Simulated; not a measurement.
Troubleshooting the program: a failed run on Mg6SiB (Amm2, 8 atoms in the cell). The aim is a self-consistent single point with DFT, PBEsol, plane waves, default PAW files made with PBE.

Cell that was meant: a = 3.9757 Å, b = 6.2872 Å, c = 6.2872 Å, α = 76.48°, β = 90.00°, γ = 90.00°.

Part of the input:

Input for the program:
```yaml
crystal:
  lattice:
    - [2.10385500, 0.00000000, 0.00000000]
    - [0.00000000, 2.05938300, 2.61308000]
    - [0.00000000, -2.05938300, 2.61308000]
  atoms:
    - { symbol: Mg, position: [0.00000000, 0.81360000, 0.44420000] }
    - { symbol: Mg, position: [0.00000000, 0.44420000, 0.81360000] }
    - { symbol: Mg, position: [0.00000000, 0.37136000, 0.37136000] }
    - { symbol: Mg, position: [0.50000000, 0.66365000, 0.10223000] }
    - { symbol: Mg, position: [0.50000000, 0.10223000, 0.66365000] }
    - { symbol: Mg, position: [0.50000000, 0.14036000, 0.14036000] }
    - { symbol: Si, position: [0.00000000, 0.94650000, 0.94650000] }
    - { symbol: B, position: [0.50000000, 0.51809000, 0.51809000] }
kpoints:
  mp_grid:
    grid: [5, 3, 3]
```

Output (repeated stretches shortened):

```
SCF iter   1: F=—  HF=-11983.602053 eV  |F-HF|=—  |Δ(HF+E_count)|=         —  Δρ=6.61e-1  dr2=9.19e1  ethr=1.77e-3  ⟨swp⟩=14.6  Hψ=3420  notcnv=0
all-band conjugate gradients solve this SCF's bands
preconditioner: auto → Kerker (q_TF=auto, 3.269 Å⁻¹)
SCF iter   2: F=—  HF=-11961.461111 eV  |F-HF|=—  |Δ(HF+E_count)|=    2.21e1  Δρ=3.67e-1  dr2=2.86e1  ethr=1.77e-3  ⟨swp⟩=6.2  Hψ=1601  notcnv=0  defer=25
   [... lines left out ...]
SCF iter   8: F=—  HF=-11952.663782 eV  |F-HF|=—  |Δ(HF+E_count)|=   5.07e-5  Δρ=3.45e-4  dr2=3.21e-5  ethr=2.67e-7  ⟨swp⟩=4.0  Hψ=1006  notcnv=0  defer=24
SCF iter   9: F=—  HF=-11952.663766 eV  |F-HF|=—  |Δ(HF+E_count)|=   1.64e-5  Δρ=6.25e-5  dr2=7.14e-7  ethr=4.80e-8  ⟨swp⟩=2.4  Hψ=630  notcnv=0  defer=24
SCF iter  10: F=-11952.663766 eV  HF=-11952.663766 eV  |F-HF|=3.31e-8  |Δ(HF+E_count)|=   2.16e-8  Δρ=1.54e-5  dr2=4.21e-8  ethr=1.49e-10  ⟨swp⟩=22.3  Hψ=3837  notcnv=0
Error: refused after 10 iterations: one_centre_occupation = 3.32e0 (threshold 2.00e0); read on the Mg atom at site 3 (counted from 0), in its partial waves of l = 2. The loop had accepted its state. The figure is how many electrons the atom's PAW partial-wave expansion lays in one spin orbital inside its sphere. Of a state that the partial waves describe, at an atom whose sphere does not reach far into another's, it is at most what a level can hold: about one, and more with the corrected tetrahedra; the threshold leaves room over one. Most likely the run has filled a ghost state, a level that the dataset's projectors bind and the atom lacks (a dataset that is sound under one [...]
```

Task: What is wrong, and how is it fixed?

Result: The fault is this: lattice multiplied by the bohr radius once too often. Bohr and ångström differ by a factor of 1.89; the cell that the program reads is then far too large or far too small. To fix it, give the lengths in the unit that the key or card expects. The run ended without a result after 10 iterations.

An input that runs soundly differs in these lines (not the only fix; some lines may just follow from the change or write a value another way):
```diff
-    - [2.10385500, 0.00000000, 0.00000000]
-    - [0.00000000, 2.05938300, 2.61308000]
-    - [0.00000000, -2.05938300, 2.61308000]
+    - [3.97571000, 0.00000000, 0.00000000]
+    - [0.00000000, 3.89167000, 4.93800500]
+    - [0.00000000, -3.89167000, 4.93800500]
```

With that input, the run converged in 7 iterations: free energy E − TS (on the zero of these files) -12244.9988 eV; Fermi level (on the code's own zero) 6.31 eV; pressure -1.01 GPa; largest force (vector length) 0.148 eV/Å (DFT, PBEsol, plane waves, default PAW files made with PBE).

On the sound input: the starting cell comes from a database of computed structures (which also holds hypothetical and non-ambient phases and stackings), without a prior relaxation at this level. The program's pressure includes its estimate of the finite-basis (Pulay) stress. Without a gap this mesh is coarse (it stands for a supercell whose shortest vector is 19 Å).
